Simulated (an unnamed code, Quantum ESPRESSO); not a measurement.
# PHC (I4mm): modes at Γ and the response to a field, part 4 of 4

Wanted: the vibrations of PHC (I4mm) at Γ, by two programs.

Quantum ESPRESSO 7.5; DFT LDA, scalar-relativistic, plane waves, PseudoDojo norm-conserving pseudopotentials.

So far, highest mode moved by the LO-TO term (cm⁻¹): step 10 (modes along a direction of q (1 0 0)) 657; step 11 (q direction 0×0×1) 3094; step 12 (q direction 1×1×1) 3091.

The structure was built from a prototype and need not be the compound's stable phase.

## 13. Cross-check with the unnamed code

A second program on the same cell, potentials, cutoff and meshes tests the implementation of the phonon response, not its convergence. Its field response is summed in its own way. Its k mesh is centred on Γ.

This step: DFT LDA, scalar-relativistic, plane waves, PseudoDojo norm-conserving pseudopotentials (unnamed code).

Contents of input.yaml:

```yaml
crystal:
  lattice:
    - [-1.960929884, 1.960929884, 2.474280449]
    - [1.960929884, -1.960929884, 2.474280449]
    - [1.960929884, 1.960929884, -2.474280449]
  atoms:
    - { symbol: H, position: [0.2431170177, 0.2431170177, 0.0] }
    - { symbol: C, position: [1.022496622, 1.022496622, 0.0] }
    - { symbol: P, position: [0.7066863604, 0.7066863604, 0.0] }
kpoints:
  mp_grid: { grid: [8, 8, 8] }
hamiltonian:
  xc: lda
  pseudopotentials: { kind: nc, accuracy: standard }
scf:
  occupations: { method: fixed }
output:
  eigenvalues: true
basis:
  ecutwfc: 1006.821
phonons:
  method: dfpt
  dielectric: true
  rigid_motions: translations
  raman: true
```

Run with:

```console
$ dft run input.yaml --threads 4 --pin off --max-ram 8192MiB --backend cpu --events-out ev --progress --plain --runs-dir out
```

Output:

```text
Warning: basis.ecutwfc = 1006.821 eV is below the records' recommended 1115.666836 eV, and the density's cutoff is lower with it unless basis.ecutrho_ratio is high enough to keep the records' density cutoff: compare with a run at a higher cutoff
Engine: dft, aarch64-unknown-linux-gnu
Pseudopotentials: kind: nc
Pseudopotential: H, nc, valence charge 1, recommended cutoff 1006.821291 eV (normal), H.nc.paw (PseudoDojo's, or run here from an input of PseudoDojo's; its table is named by hamiltonian.pseudopotentials.accuracy)
Pseudopotential: C, nc, valence charge 4, recommended cutoff 1115.666836 eV (normal), C.nc.paw (PseudoDojo's, or run here from an input of PseudoDojo's; its table is named by hamiltonian.pseudopotentials.accuracy)
Pseudopotential: P, nc, valence charge 5, recommended cutoff 653.07327 eV (normal), P.nc.paw (PseudoDojo's, or run here from an input of PseudoDojo's; its table is named by hamiltonian.pseudopotentials.accuracy)
Functional definition: SPW92
  exchange = slater_x
  correlation = pw_c
Crystal: 3 atoms, lattice volume = 38.057 Å³
Basis set: ecut = 1006.821 eV, 2797 PW (Γ), exchange–correlation on 80×80×80 points (8 copies of the dense FFT grid, shifted against one another)
Bands: 9, of which v1, the nominal top of the filled ones, is band 5 counted from 1 (4 counted from 0)
Symmetry: 8 space group operations
k-points: 150 of 512 (irreducible under 2 space group operations, time reversal used)
Non-local potential: H, projectors of the file, l = 0: 2, l = 1: 1
Non-local potential: C, projectors of the file, l = 0: 2, l = 1: 2
Non-local potential: P, projectors of the file, l = 0: 2, l = 1: 2, l = 2: 2
Initial density: superposition of atomic densities (chi_scale 0.1, normalization cell, long waves kept (reshape's long-wave potential 0.00 eV rms))
Initial wavefunctions: pseudopotential atomic-orbital guess
Functional: x = slater, c = lda
SCF iter   1: F=—  HF=-368.224352 eV  |F-HF|=—  |Δ(HF+E_count)|=         —  Δρ=1.21e-1  dr2=7.28e0  ethr=3.10e-3  ⟨swp⟩=4.1  Hψ=9415  notcnv=0  defer=295
preconditioner: auto → none  [insulator: Δε(μ)=2.183 eV  Ē_g=11.956 eV  n_scr=8 (ndim 8)  ℏωp=19.0 eV  f_vac=0.000  ε∞_Penn≈3.5]
SCF iter   2: F=—  HF=-367.401551 eV  |F-HF|=—  |Δ(HF+E_count)|=   8.23e-1  Δρ=1.04e-1  dr2=5.46e0  ethr=3.10e-3  ⟨swp⟩=5.2  Hψ=5144  notcnv=0  defer=285
SCF iter   3: F=—  HF=-366.283834 eV  |F-HF|=—  |Δ(HF+E_count)|=    1.12e0  Δρ=2.69e-2  dr2=1.71e-1  ethr=3.10e-3  ⟨swp⟩=3.4  Hψ=3911  notcnv=0  defer=250
SCF iter   4: F=—  HF=-366.223534 eV  |F-HF|=—  |Δ(HF+E_count)|=   6.03e-2  Δρ=5.36e-3  dr2=4.63e-3  ethr=1.71e-3  ⟨swp⟩=2.6  Hψ=2485  notcnv=0  defer=295
SCF iter   5: F=—  HF=-366.222546 eV  |F-HF|=—  |Δ(HF+E_count)|=   9.88e-4  Δρ=9.93e-4  dr2=2.09e-4  ethr=4.63e-5  ⟨swp⟩=2.6  Hψ=2646  notcnv=0  defer=298
SCF iter   6: F=—  HF=-366.222503 eV  |F-HF|=—  |Δ(HF+E_count)|=   4.30e-5  Δρ=1.21e-4  dr2=3.28e-6  ethr=2.09e-6  ⟨swp⟩=2.2  Hψ=1924  notcnv=0  defer=295
SCF iter   7: F=—  HF=-366.222503 eV  |F-HF|=—  |Δ(HF+E_count)|=   2.89e-7  Δρ=2.80e-5  dr2=1.68e-7  ethr=3.28e-8  ⟨swp⟩=2.5  Hψ=2171  notcnv=0  defer=154
SCF iter   8: F=—  HF=-366.222503 eV  |F-HF|=—  |Δ(HF+E_count)|=   7.23e-9  Δρ=4.56e-6  dr2=5.85e-9  ethr=1.68e-9  ⟨swp⟩=2.5  Hψ=2167  notcnv=0  defer=28
SCF iter   9: F=—  HF=-366.222503 eV  |F-HF|=—  |Δ(HF+E_count)|=   1.76e-9  Δρ=9.26e-7  dr2=1.79e-10  ethr=5.85e-11  ⟨swp⟩=2.6  Hψ=2148  notcnv=0  defer=28
SCF iter  10: F=-366.222503 eV  HF=-366.222503 eV  |F-HF|=1.14e-13  |Δ(HF+E_count)|=  1.99e-11  Δρ=6.54e-8  dr2=9.03e-13  ethr=1.00e-12  ⟨swp⟩=10.3  Hψ=10938  notcnv=0
SCF 1 converged in 10 iterations: F = -366.222503 eV  dr2 = 9.03e-13
NSCF: frozen V_eff on 42 k-points
DFPT response loops at Γ: preconditioner auto → none (the input reference at scf.mixing.eps_inf says where Resta's filter doesn't serve); β = 0.50; Broyden in place of MSR1
── the response to a field inside a basis, on 14×14×14 k-points: an SCF that follows is theirs, and a resumed run solves both again ──
Bands: 6, of which v1, the nominal top of the filled ones, is band 5 counted from 1 (4 counted from 0)
k-points: 240
Initial density: handed on by an earlier stage of this run
Initial wavefunctions: pseudopotential atomic-orbital guess (no wavefunctions were taken with the density)
Eigensolver: Dense (240 Hₖ)
SCF iter   1: F=—  HF=-366.222979 eV  |F-HF|=—  |Δ(HF+E_count)|=         —  Δρ=2.14e-4  dr2=1.83e-6  ethr=1.00e-1
preconditioner: auto → none  [insulator: Δε(μ)=0.529 eV  Ē_g=8.369 eV  n_scr=8 (ndim 8)  ℏωp=19.0 eV  f_vac=0.000  ε∞_Penn≈6.2]
SCF iter   2: F=—  HF=-366.222980 eV  |F-HF|=—  |Δ(HF+E_count)|=   9.61e-7  Δρ=1.07e-4  dr2=5.08e-7  ethr=1.83e-8
SCF iter   3: F=—  HF=-366.222980 eV  |F-HF|=—  |Δ(HF+E_count)|=   3.65e-7  Δρ=5.04e-5  dr2=5.30e-7  ethr=5.08e-9
SCF iter   4: F=—  HF=-366.222980 eV  |F-HF|=—  |Δ(HF+E_count)|=   4.35e-8  Δρ=4.81e-6  dr2=1.49e-9  ethr=5.08e-9
SCF iter   5: F=-366.222980 eV  HF=-366.222980 eV  |F-HF|=4.32e-12  |Δ(HF+E_count)|=  4.10e-10  Δρ=4.72e-7  dr2=2.40e-11  ethr=1.49e-11
SCF 1 converged in 5 iterations: F = -366.222980 eV  dr2 = 2.40e-11
DFPT response loops at Γ: mixed as the last ones told, above
DFPT response loops at Γ: mixed as the last ones told, above
WARN: field response: ε∞ stands inside a basis, on 14×14×14 points; the force constants stand on the 8×8×8 k-mesh, whose period is 8.77 times the interband length at k = (0.0000, 0.0000, -0.5000), direct gap 0.848 eV, under 14: take them and everything formed from them as unconverged, and compare with a denser kpoints.mp_grid
SCF converged after 10 iterations
Free energy (F): -366.222503 eV
Harris-Foulkes:  -366.222503 eV  (|F-HF|=1.14e-13)
Internal energy: -366.222503 eV  (E = F + TS)
E sigma→0 (E₀):  -366.222503 eV
Fermi energy:    3.367706 eV
--- Per-component energies (eV) ---
  E_band       = -23.426970
  E_kinetic    = 191.051416
  E_local      = -222.631867  (includes V_loc(G=0)·N_el)
  E_nonlocal   = 20.555263
  E_hartree    = 60.121977
  E_xc         = -120.005177
  E_vxc        = -132.645741  (∫ρ·V_xc dr)
  E_ewald      = -295.314116
  E_smearing   = -0.000000  (= −TS)
  E_closure    = -0.000000  (closes the sum)
  Σ components = -366.222503   (vs F -366.222503, Δ=0.00e0)
--- Band table (eV; the first three rows and the last of 150) ---
  k-point 0: bands = ["-10.3988", "-3.4327", "-0.3449", "3.3677", "3.3677", "5.4800", "5.4800", "12.0487", "13.3002"]
  k-point 1: bands = ["-10.2397", "-3.5842", "-0.6583", "3.0131", "3.3278", "5.1654", "5.9392", "11.1760", "12.9267"]
  k-point 2: bands = ["-9.8173", "-3.9187", "-1.1958", "1.6506", "3.2186", "4.5452", "7.3046", "10.9785", "12.4404"]
  k-point 149: bands = ["-8.3463", "-5.5623", "-1.5108", "0.4345", "0.4345", "8.5481", "9.3265", "9.3265", "9.5297"]
--- Phonons (Γ-DFPT): 6 representative perturbations + reference, on 150 of 512 k-points (Σ response iterations 18) ---
  k mesh reduced under 2 symmetry operations, with k and −k counted as one. Each operation leaves every solved perturbation unchanged. A smaller set is not considered because the run solves the response to a homogeneous field
  ASR residual: 3.752e-5 → 0.000e0 eV/Å²; symmetrization residual: 6.567e-7 eV/Å²
  ASR residual per site (eV/Å²): 2.43e-5 2.45e-5 3.75e-5
  Γ frequencies (cm⁻¹): 0.00 0.00 0.00 194.44 194.44 623.96 623.96 1145.37 3085.50
  ε∞ (high-frequency dielectric tensor):
        7.642133     0.000000    -0.000000
        0.000000     7.642133     0.000000
       -0.000000     0.000000    20.477274
  ε⁰ (static dielectric tensor: ions relaxed, cell fixed):
       11.267721     0.000000    -0.000000
        0.000000    11.267721    -0.000000
       -0.000000    -0.000000    21.238383
  ε⁰ − ε∞ (ionic part):
        3.625588     0.000000    -0.000000
        0.000000     3.625588    -0.000000
       -0.000000    -0.000000     0.761109
  softest optical mode at Γ: 194.44 cm⁻¹; the repairs (sum rule, projections) moved no ω² at Γ by more than (2.86 cm⁻¹)²
  Born effective charges Z* (e; rows j = field, columns β = displacement):
    site 0:
         0.44368   -0.00000   -0.00000
        -0.00000    0.44368   -0.00000
         0.00000    0.00000    0.67723
    site 1:
        -1.13731   -0.00000   -0.00000
        -0.00000   -1.13731   -0.00000
         0.00000    0.00000   -3.25077
    site 2:
         0.69363    0.00000    0.00000
         0.00000    0.69363    0.00000
        -0.00000   -0.00000    2.57354
  Z* charge neutrality: 5.823e-4 e pre-enforcement
  solved inside a basis spanned on kpoints, on 14×14×14 k-points transformed towards the longest dipole: ε∞ is read to err by 1.0e-1, Z* by 3.2e-2 e (field_mesh: kpoints solves on kpoints); Z* is corrected for what the basis lacks
  Raman tensors (in the event stream and the table raman_tensors.tsv): an entry may err by 1.6e1 Å², one of the second-order susceptibility by 4.3e1 pm/V (basis, points and sum rule); their sum over the sites missed zero by 1.364e-3 Å² ahead of its enforcement
  optical modes at Γ without the LO–TO term, one row a degenerate level:
      ω (cm⁻¹)  modes    IR ((D/Å)²/amu)  static Raman (Å⁴/amu)  depolarisation
        194.44      2             3.8372              9005.1289           0.750
        623.96      2            10.8596              8816.5714           0.750
       1145.37      1            14.9533            506329.7833           0.172
       3085.50      1            20.7753             26908.8053           0.077
  optical modes at Γ + LO–TO along q̂ = [1.0000, 0.0000, 0.0000]:
      ω (cm⁻¹)  modes    IR ((D/Å)²/amu)  static Raman (Å⁴/amu)  depolarisation
        194.44      1             1.9186              4502.5644           0.750
        224.50      1             1.5304               879.6625           0.750
        623.96      1             5.4298              4408.2857           0.750
        656.22      1             5.8180                33.3776           0.750
       1145.37      1            14.9533            506329.7833           0.172
       3085.50      1            20.7753             26908.8053           0.077
  optical modes at Γ + LO–TO along q̂ = [0.0000, 1.0000, 0.0000]:
      ω (cm⁻¹)  modes    IR ((D/Å)²/amu)  static Raman (Å⁴/amu)  depolarisation
        194.44      1             1.9186              4502.5644           0.750
        224.50      1             1.5304               879.6625           0.750
        623.96      1             5.4298              4408.2857           0.750
        656.22      1             5.8180                33.3776           0.750
       1145.37      1            14.9533            506329.7833           0.172
       3085.50      1            20.7753             26908.8053           0.077
  optical modes at Γ + LO–TO along q̂ = [0.0000, 0.0000, 1.0000]:
      ω (cm⁻¹)  modes    IR ((D/Å)²/amu)  static Raman (Å⁴/amu)  depolarisation
        194.44      2             3.8372              9005.1289           0.750
        623.96      2            10.8596              8816.5714           0.750
       1162.98      1            14.7467            401066.9776           0.195
       3094.74      1            20.9818              5189.7334           0.144
```

Run time: 1.7 min. Hardware: 4 threads of Arm Neoverse V2, shared host; peak memory 1.2 GiB.

Read from the output:

- sum-rule residual before enforcement: 3.75e-5 eV/Å²
- miss of the charge sum rule: 5.82e-4 e
- estimated error of the dielectric tensor: 0.1006
- estimated error of the Born charges: 0.03176 e
- mean high-frequency dielectric constant: 11.92
- largest Born charge in size (third of the trace): 1.842 e
- mean static dielectric constant: 14.59
- highest mode moved by the LO-TO term: 3095 cm⁻¹

Transverse modes. Infrared lines, with heights relative to the strongest:

| position (cm⁻¹) | label | IR intensity ((D/Å)²/amu), degenerate modes summed, relative |
| --- | --- | --- |
| 194 | E | 18 |
| 624 | E | 52 |
| 1145 | A1 | 72 |
| 3086 | A1 | 100 |

Activity x (w_L - w)^4 (n + 1)/w, 532 nm, 300 K. Raman lines, with heights relative to the strongest:

| position (cm⁻¹) | label | Stokes intensity, strongest 100 |
| --- | --- | --- |
| 194 | E | 21 |
| 624 | E | 3.8 |
| 1145 | A1 | 100 |
| 3086 | A1 | 1.2 |

The log warns that the force constants on this k mesh are to be taken as unconverged.

## 14. Side by side: QE PseudoDojo and the unnamed code, PseudoDojo

Worked out from the results:

- root-mean-square difference: 0.02 cm⁻¹
- largest difference: 0.03 cm⁻¹

Frequencies side by side, by row:

| q (reciprocal lattice) | mode | QE PseudoDojo (cm⁻¹) | unnamed code, PseudoDojo (cm⁻¹) |
| --- | --- | --- | --- |
| 0 0 0 | 1 | 0 | 0 |
| 0 0 0 | 2 | 0 | 0 |
| 0 0 0 | 3 | 0 | 0 |
| 0 0 0 | 4 | 194.4 | 194.4 |
| 0 0 0 | 5 | 194.4 | 194.4 |
| 0 0 0 | 6 | 623.9 | 624 |
| 0 0 0 | 7 | 623.9 | 624 |
| 0 0 0 | 8 | 1145 | 1145 |
| 0 0 0 | 9 | 3086 | 3086 |

The two runs side by side. Further quantities:

| quantity | QE PseudoDojo | unnamed code, PseudoDojo |
| --- | --- | --- |
| mean ε∞ | 13.38 | 11.92 |
| largest Born charge in size (e; the first before, the second after the charge sum rule) | 1.957 | 1.842 |
| summed IR intensity ((D/Å)²/amu) | 57.19 | 50.42 |

At the zone centre the largest difference (acoustic modes at Γ apart) is 9.7e-4 % of the highest mode; ε∞ differs by 12 %.

## 15. Results

```yaml
space_group_after_relaxation: I4mm
volume_per_atom: 12.7 Å³
gap_on_the_k_mesh: 0.511 eV
highest_optical_zone_centre_mode_no_lo_to_term: 3086 cm⁻¹
lowest_optical_zone_centre_mode: 194.4 cm⁻¹
highest_mode_moved_by_the_lo_to_term_probably_not_converged_in_the_k_mesh: 3094 cm⁻¹
mean_high_frequency_dielectric_constant_probably_not_converged_in_the_k_mesh: 13.4
largest_born_charge_in_size_third_of_the_trace_probably_not_converged_in_the_k_mesh: 1.96 e
mean_static_dielectric_constant_probably_not_converged_in_the_k_mesh: 16.1
imaginary_optical_modes_at_the_zone_centre_no_q_mesh_in_this_session: none
largest_difference_from_dft_pseudodojo: 0.03 cm⁻¹
```

What this shows: At the LDA level the optical modes of PHC (I4mm) at the zone centre (no LO-TO term) run from 194 to 3086 cm⁻¹. Along the directions run, the highest mode that the macroscopic field moves lies at 3094 cm⁻¹. Lattice motion raises the mean dielectric constant from 13.38 to 16.09. The Born charges miss their sum rule by 0.079 e, a sign that the k mesh or the cutoff is short for the field response. The Raman intensities rest on static tensors of the transverse modes; green light lies near or above this gap, where resonance changes them. ε∞, the Born charges and what follows from them are probably not converged in the k mesh. Of the 6 optical modes, 6 are both infrared and Raman active. QE PseudoDojo and the unnamed code, PseudoDojo agree to 0.03 cm⁻¹ (9.7e-4 % of the highest mode compared) on all solved modes but the acoustic ones at Γ, without the LO-TO term. The mean ε∞ is 13.38 against 11.92: the first is summed on the ground state's k mesh, while the unnamed code refines the mesh of its field response. These are harmonic frequencies at zero temperature: anharmonic shifts and linewidths and thermal expansion are left out. The relaxation ran at 74 Ry, under the 82 Ry recommended for these files; the stress of so short a basis can leave the cell about one per cent too small. The unnamed code warns that the cutoff lies 10 % under the one recommended for these files; agreement at one cutoff is not convergence. The unnamed code's log warns that force constants on this k mesh are to be taken as unconverged, an error that the frequencies of both programs share. The structure is a hypothetical one, built on a prototype.

[Host names and launcher messages were left out of these logs when they were recorded.]

[Logs are printed without paths, hosts, clocks, repeated set-up lines and the standing remarks that a program may print on its own settings, such as how far it seeks lower states.]

[Hosts, paths, dates, database ids (printed as entryN), source tags and the programs' standing remarks are cut or masked in the printed files.]
